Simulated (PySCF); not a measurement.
Mo(Cp)2(H)2, C10H12Mo, singlet (GFN2-xTB optimised geometry):

```
23

Mo     0.032     0.425     0.000
C      1.150     0.870     1.915
C      1.274     2.067     1.160
C      2.038     1.788     0.000
C      2.366     0.425     0.000
C      1.828    -0.150     1.189
H      0.814     0.810     2.939
H      1.003     3.062     1.500
H      2.378     2.527    -0.716
H      3.040    -0.062    -0.691
H      2.121    -1.107     1.604
C     -0.271    -1.339    -1.377
C     -1.546    -0.707    -1.325
C     -2.050    -0.824    -0.005
C     -1.093    -1.478     0.779
C      0.008    -1.809    -0.064
H      0.254    -1.612    -2.280
H     -2.127    -0.385    -2.184
H     -3.040    -0.521     0.314
H     -1.229    -1.805     1.800
H      0.782    -2.527     0.180
H     -0.088     1.359    -1.267
H     -1.074     1.453     0.461
```

Method: PBE0/def2-SVP, def2 effective core potentials past Kr (PySCF 2.14.0).

What are the frontier orbital energies and the dipole moment?

HOMO-2 -7.43 eV, HOMO-1 -7.22 eV, HOMO -4.94 eV, LUMO 0.04 eV, LUMO+1 0.24 eV; dipole moment 2.43 D.
